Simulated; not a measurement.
The pair A = PH3 (SMILES P) (first 4 atoms), B = CH4S (SMILES CS); geometry from B3LYP-D3(BJ)/def2-TZVP.
(charge 0, multiplicity 1):
```xyz
10

P      0.2124    -1.0143     1.2022
H     -0.9916    -0.3069     0.9560
H      1.0074     0.1596     1.2062
H      0.4452    -1.2815    -0.1706
C     -0.5724     0.4047     4.5603
S      0.5212    -0.9003     5.2091
H     -1.4970    -0.0145     4.1689
H     -0.8106     1.0521     5.4026
H     -0.0741     0.9977     3.7956
H      0.6342    -1.5915     4.0621
```

Cores are frozen in the correlated methods. MP2 and its Hartree–Fock in aug-cc-pV(T+d)Z are density fitted.

Run with an electronic-structure code (Gaussian basis) for Hartree–Fock, density functionals and correlated methods. Values without a source in brackets are computed.

The counterpoise-corrected interaction energy is E(AB) − E(A in the pair's basis) − E(B in the pair's basis). Total energies (hartree):

```csv
level,AB,A in the pair's basis,B in the pair's basis
HF/aug-cc-pV(D+d)Z,-780.2105746,-342.4777577,-437.7346153
MP2/aug-cc-pV(D+d)Z,-780.6613528,-342.6204752,-438.0387576
HF/aug-cc-pV(T+d)Z,-780.2482645,-342.4905435,-437.7595616
MP2/aug-cc-pV(T+d)Z,-780.7973002,-342.6641226,-438.1305195
CCSD(T)/aug-cc-pV(D+d)Z,-780.7428768,-342.6552335,-438.0859643
```

Question: Work out the counterpoise-corrected interaction energy at the basis-set limit: extrapolate the MP2 correlation part as X⁻³, take Hartree–Fock from the larger set, and add the CCSD(T) − MP2 difference of aug-cc-pV(D+d)Z.

Answer: 
1. Differences (1 hartree = 627.509 kcal/mol): HF/aug-cc-pV(D+d)Z 1.128; MP2/aug-cc-pV(D+d)Z -1.330; HF/aug-cc-pV(T+d)Z 1.155; MP2/aug-cc-pV(T+d)Z -1.668; CCSD(T)/aug-cc-pV(D+d)Z -1.054.
2. Correlation parts, MP2 less HF: -2.459 in aug-cc-pV(D+d)Z (X = 2), -2.823 in aug-cc-pV(T+d)Z (X = 3).
3. Limit (3³·(-2.823) − 2³·(-2.459))/(3³ − 2³) = -2.976; with HF/aug-cc-pV(T+d)Z it gives -1.821.
4. CCSD(T) less MP2 in aug-cc-pV(D+d)Z: 0.277.
Result: -1.54 kcal/mol, against -1.33 at MP2/aug-cc-pV(D+d)Z. It is an estimate of this method's limit, not of the exact value.

The program is an electronic-structure code.
